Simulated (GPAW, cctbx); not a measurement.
# What do these deviations say about the bonding?

Sn3GeTe4, Pm-3m (no. 221), a = 6.3220 Å, b = 6.3220 Å, c = 6.3220 Å, α = 90.00°, β = 90.00°, γ = 90.00°.

| atom | mult. | x | y | z |
| --- | --- | --- | --- | --- |
| Te1 | 3 | 1/2 | 0 | 0 |
| Te2 | 1 | 1/2 | 1/2 | 1/2 |
| Sn1 | 3 | 0 | 1/2 | 1/2 |
| Ge1 | 1 | 0 | 0 | 0 |

The cell is our own: ordered rocksalt alloy in the eight-atom cube, 1 of 4 Sn sites given to Ge.

Absolute values of the static structure factors of the conventional cell from DFT (PBE, GPAW) against free spherical atoms, in electrons:

```csv
hkl,d (Å),free atoms,crystal
010,6.322,17.21,17.19
011,4.470,16.59,16.58
111,3.650,22.58,22.96
020,3.161,332.99,333.13
021,2.827,15.24,15.26
121,2.581,14.88,14.88
022,2.235,302.36,302.02
122,2.107,13.96,13.95
030,2.107,13.96,14.03
031,1.999,13.69,13.74
```

**Question.** Which way does charge move, and which reflections show it best?

Project each element's phase sum on the total phase. |F| rises if density moves to atoms that scatter in phase and falls if it moves to atoms that scatter against it; the rule is for low angles, since changes of shape take over beyond. Where all elements are in phase the terms compete, and the compactness of the donor's and the acceptor's density matters too.

| hkl | Te in phase | Sn in phase | Ge in phase | change (e) | (%) |
| --- | --- | --- | --- | --- | --- |
| 010 | 0.0 | +1.0 | -1.0 | -0.02 | -0.1 |
| 011 | 0.0 | +1.0 | -1.0 | -0.01 | -0.1 |
| 111 | +4.0 | -3.0 | -1.0 | +0.38 | +1.7 |
| 020 | +4.0 | +3.0 | +1.0 | +0.14 | 0.0 |
| 021 | 0.0 | +1.0 | -1.0 | +0.03 | +0.2 |
| 121 | 0.0 | +1.0 | -1.0 | 0.00 | 0.0 |
| 022 | +4.0 | +3.0 | +1.0 | -0.33 | -0.1 |
| 122 | 0.0 | +1.0 | -1.0 | -0.01 | 0.0 |

Low-angle reflections that set elements apart and change by more than 0.05 e: 111 (010, 011, 021, 121 and 122 hardly move and tell little). The sign fits a gain of density on Te and a loss on Sn and Ge. The best witness is 111, +1.7 %, where Te enters with +4.0. The real-space density agrees: Voronoi charges Te -0.15, Sn +0.16, Ge +0.10 e. The shortest bond, Te–Sn, has Δρ = +0.04 e/Å³ at its midpoint.

Run times and hardware (Sn3GeTe4), on shared hosts:

| program | run | level | atoms | k-mesh | cutoff | hardware | wall time |
| --- | --- | --- | --- | --- | --- | --- | --- |
| GPAW | relaxation | PBE | 8 | 3×3×3 | 650 eV | 4 MPI ranks of Arm Neoverse N1 | 54 s |
| GPAW | SCF and density | PBE | 8 | 4×4×4 | 600 eV | 4 MPI ranks of Arm Neoverse N1 | 39 s |
| cctbx | structure factors | – | – | – | – | 1 thread of Arm Neoverse N1 | 0.45 s |

Each time is that of one step. Some steps read the files of earlier runs, which need not all be listed here.

[Outputs are excerpts: Python notices, other lines and further rows are left out; steps that failed or that the build refused (PBEsol, TPSS) are not shown.]

[Logs are printed without paths, hosts, clocks, repeated set-up lines and the standing remarks that a program may print on its own settings, such as how far it seeks lower states.]
